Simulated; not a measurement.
Output of an unnamed-code run (abridged):

```
WARN dft: RAYON_NUM_THREADS=1 ignored (pool sized by the plan → 1); use --threads N
Pseudopotentials: kind: paw
Pseudopotential: Cr, paw, valence charge 14
Pseudopotential: I, paw, valence charge 17
Crystal: 8 atoms, lattice volume = 221.025 Å³
Basis set: ecut = 420.4159175005146 eV, 4311 PW (Γ), exchange–correlation on 96×96×96 points (8 copies of the dense FFT grid, shifted against one another)
Bands: 82, of which v1, the nominal top of the filled ones, is band 65 counted from 1 (64 counted from 0)
Symmetry: 6 space group operations
Space group: R-3 (ITA 148), of the structure as read, at distance tolerance 6.0e-5 Å
Magnetic group: BNS 148.17 (UNI 1247), of the structure as read, at distance tolerance 6.0e-5 Å
k-points: 6 of 27
Initial density: superposition of atomic densities (chi_scale 0.1, normalization cell, long waves kept (reshape's long-wave potential 0.05 eV rms))
Starting moments: Σ|m| = 6 μB on 2 of 8 sites
Initial wavefunctions: pseudopotential atomic-orbital guess
Eigensolver: davidson
Functional: x = pbe(κ = 0.804, μ = 0.2195149727645171), c = pbe(β = 0.06672455060314922)
SCF iter   1: F=—  HF=-51838.021280 eV  |F-HF|=—  |Δ(HF+E_count)|=         —  Δρ=3.80e-2 (↑3.80e-2 ↓1.82e-2)  dr2=1.48e1  dr2_m=7.47e-1  M=6.062 μB ∫|m|=6.923 μB  β_m=0.30  ethr=3.10e-3  ⟨swp⟩=7.8  Hψ=4077  notcnv=0  defer=21
Mixer restart at iter 1: flushing history
all-band conjugate gradients solve this SCF's bands
preconditioner: auto → Resta (q_TF=auto, 2.497 Å⁻¹)
spin=Collinear: Resta preconditioning applied to the charge; magnetization (m = ρ↑ − ρ↓) channel mixes plain (no charge-response kernel on spin).
SCF iter   2: F=—  HF=-51836.200941 eV  |F-HF|=—  |Δ(HF+E_count)|=    1.82e0  Δρ=1.73e-2 (↑1.73e-2 ↓1.49e-2)  dr2=3.56e0  dr2_m=2.54e-1  M=6.003 μB ∫|m|=6.863 μB  β_m=0.41  ethr=3.10e-3  ⟨swp⟩=3.0  Hψ=1378  notcnv=0  defer=106
   [... lines left out ...]
SCF iter  12: F=—  HF=-51835.657538 eV  |F-HF|=—  |Δ(HF+E_count)|=   1.27e-7  S|Δr|=   9.29e-6  Δρ=3.56e-6 (↑3.56e-6 ↓2.24e-6)  dr2=1.17e-7  dr2_m=1.34e-9  M=6.000 μB ∫|m|=6.997 μB  β_m=0.81  ethr=2.32e-9  ⟨swp⟩=1.5  Hψ=923  notcnv=0  defer=108
SCF iter  13: F=-51835.657538 eV  HF=-51835.657538 eV  |F-HF|=1.83e-9  |Δ(HF+E_count)|=   5.42e-8  S|Δr|=   1.47e-6  Δρ=7.67e-7 (↑7.67e-7 ↓4.50e-7)  dr2=3.48e-9  dr2_m=6.30e-11  M=6.000 μB ∫|m|=6.997 μB  β_m=0.78  ethr=7.69e-11  ⟨swp⟩=15.8  Hψ=4923  notcnv=0
Mixer restart at iter 13: flushing history
SCF iter  14: F=—  HF=-51835.657849 eV  |F-HF|=—  |Δ(HF+E_count)|=         —  Δρ=3.77e-7 (↑3.77e-7 ↓1.20e-7)  dr2=4.56e-10  dr2_m=4.58e-11  M=6.000 μB ∫|m|=6.997 μB  β_m=0.78  ethr=2.67e-12  ⟨swp⟩=2.2  Hψ=1313  notcnv=0
SCF iter  15: F=-51835.657849 eV  HF=-51835.657849 eV  |F-HF|=1.70e-9  |Δ(HF+E_count)|=  2.33e-10  S|Δr|=   1.45e-9  Δρ=4.87e-7 (↑4.87e-7 ↓2.71e-7)  dr2=1.75e-9  dr2_m=2.56e-11  M=6.000 μB ∫|m|=6.997 μB  ethr=1.00e-12  ⟨swp⟩=2.1  Hψ=1815  notcnv=0
SCF 1 converged in 15 iterations: F = -51835.657849 eV  dr2 = 1.75e-9
Stability not checked (fill_not_monotonic)
SCF converged after 15 iterations
Magnetization: 6.0000 μB (68.0000 up, 62.0000 down)
Absolute magnetization: 6.9803 μB (∫|ρ↑−ρ↓|, with the PAW one-centre terms)
Spin contamination: 0.2014 ħ² per cell (⟨S²⟩ above its minimum at these occupations)
Per-site moments (μB) at R_I (Å): [(2.8902355922584473, 1.1099071927557411), (2.8902355922584477, 1.1099071927557411), (-0.04215786355363546, 1.1099071927557411), (-0.042157863553635426, 1.1099071927557411), (-0.042157863553635364, [...]
Free energy (F): -51835.657849 eV
F+E_penalty+E_count: -51835.657850 eV  (lagrangian_ev)
Harris-Foulkes:  -51835.657849 eV  (|F-HF|=1.70e-9)
Internal energy: -51835.657849 eV  (E = F + TS)
E sigma→0 (E₀):  -51835.657849 eV
Fermi energy:    10.436359 eV
Smearing:        width narrowed from 0.0993 eV (input) to 0.0746 eV after iteration 13, whose occupations did not sum to the number of electrons (Fermi level …
Step filling:    the computed levels leave a gap of 0.5544 eV = 7.4 smearing widths
--- Per-component energies (eV) ---
  E_band       = -2462.980875
  E_kinetic    = 1565.169481
  E_local      = -15043.460697  (includes V_loc(G=0)·N_el)
  E_nonlocal   = 786.954720
  E_hartree    = 6854.792717
  E_xc         = -880.857699
  E_vxc        = -963.456526  (∫ρ·V_xc dr)
  E_paw        = -31145.120039  (= ΣΔE_a)
  E_vpaw       = -2517.757695  (= ΣTr[D̂ρ^β])
  E_aug_tail   = -0.013300  (compensation charges beyond the density's cutoff)
  E_ewald      = -13973.123033
  E_smearing   = 0.000000  (= −TS)
  E_closure    = -0.000000  (closes the sum)
  E_count      = -0.000001  (occupations off the electron count; not in F)
  Σ components = -51835.657849   (vs F -51835.657849, Δ=0.00e0)
   [... lines left out ...]
  max |Σ_I F_I| component: 2.78e-17 eV/Å
--- Stress (GPa, compression-positive) ---
        6.761084      -0.000000       0.000000
        0.000000       6.761084       0.000000
        0.000000       0.000000       6.309550
  P = ⅓ Tr σ = 6.6106 GPa (66.106 kbar)
  The stress holds the Pulay correction. Without it, at fixed plane waves, as pw.x and ABINIT print it: P = 6.5858 GPa
--- Band table (eV; the first three rows and the last of 12) ---
  k-point 0 ↑: bands = ["-62.8448", "-62.8444", "-35.0494", "-35.0445", "-35.0445", "-35.0413", "-35.0413", "-35.0363", "-35.0306", "-35.0306", "-35.0306", "-35.0305", "-35.0295", "-35.0295", "-34.9463", "-34.9463", "-34.9461", "-34.9461", [...]
  k-point 1 ↑: bands = ["-62.8447", "-62.8445", "-35.0488", "-35.0464", "-35.0451", "-35.0403", "-35.0396", "-35.0370", "-35.0312", "-35.0307", "-35.0305", "-35.0298", "-35.0296", "-35.0294", "-34.9468", "-34.9467", "-34.9463", "-34.9458", [...]
  k-point 2 ↑: bands = ["-62.8447", "-62.8445", "-35.0484", "-35.0463", "-35.0458", "-35.0399", "-35.0395", "-35.0373", "-35.0313", "-35.0308", "-35.0304", "-35.0299", "-35.0294", "-35.0294", "-34.9471", "-34.9465", "-34.9463", "-34.9461", [...]
  k-point 5 ↓: bands = ["-59.8395", "-59.8393", "-35.0565", "-35.0556", "-35.0551", "-35.0542", "-35.0532", "-35.0527", "-35.0498", "-35.0496", "-35.0494", "-35.0484", "-35.0482", "-35.0481", "-34.9523", "-34.9519", "-34.9512", "-34.9511", [...]
```

The structure:

```xyz
8
Lattice="3.2613 1.8829 5.9987 -3.2613 1.8829 5.9987 0.0000 -3.7659 5.9987" Properties=species:S:1:pos:R:3 pbc="T T T"
Cr     0.0000     0.0000     5.9986
Cr     0.0000     0.0000    11.9975
I     -2.1753     0.0019     7.5824
I      1.0860    -1.8848     7.5824
I      1.0893     1.8829     7.5824
I      2.1753    -0.0019    10.4138
I     -1.0860     1.8848    10.4138
I     -1.0893    -1.8829    10.4138
```
Moments meant for the start (each program seeds them in its own way; μB, in the order of the atoms Cr Cr I I I I I I): 3.0 3.0 0.0 0.0 0.0 0.0 0.0 0.0.

Problem. Write an input that gives this output.

Solution. Other spellings and defaults could give the same log, and not every line can be read from it. The input that was run (DFT, PBE, plane waves, PAW files):

Input for the unnamed code:
```yaml
crystal:
  lattice:
    - [3.261341, 1.882936, 5.998707]
    - [-3.261341, 1.882936, 5.998707]
    - [0.000000, -3.765872, 5.998707]
  atoms:
    - { symbol: Cr, position: [0.333330, 0.333330, 0.333330], spin: 3.0 }
    - { symbol: Cr, position: [0.666670, 0.666670, 0.666670], spin: 3.0 }
    - { symbol: I, position: [0.088000, 0.755000, 0.421000] }
    - { symbol: I, position: [0.421000, 0.088000, 0.755000] }
    - { symbol: I, position: [0.755000, 0.421000, 0.088000] }
    - { symbol: I, position: [0.912000, 0.245000, 0.579000] }
    - { symbol: I, position: [0.579000, 0.912000, 0.245000] }
    - { symbol: I, position: [0.245000, 0.579000, 0.912000] }
basis:
  ecutwfc: 30.9 Ry
kpoints:
  mp_grid: { grid: [3, 3, 3] }
hamiltonian:
  xc: pbe
  pseudopotentials: { paw: { folder: ./paw }, kind: paw }
magnetization:
  spin_polarized: true
scf:
  occupations: { method: cold, width: 0.0073 Ry }
output:
  forces: true
  eigenvalues: true
  stress: true
```

The starting cell was generated: these elements placed on a structure prototype, without a prior relaxation; it need not be a known phase or ordering of this composition. Its lattice was rescaled by a random factor within 2.5 % of one. Spin-orbit coupling is off. The magnetic order is the one reached from the typed start; others were not searched systematically. With a pressure of about 7 GPa the cell is away from its equilibrium volume at this level. The unnamed code's pressure includes its estimate of the finite-basis (Pulay) stress.

The unnamed code is a quantum-chemistry and plane-wave program.
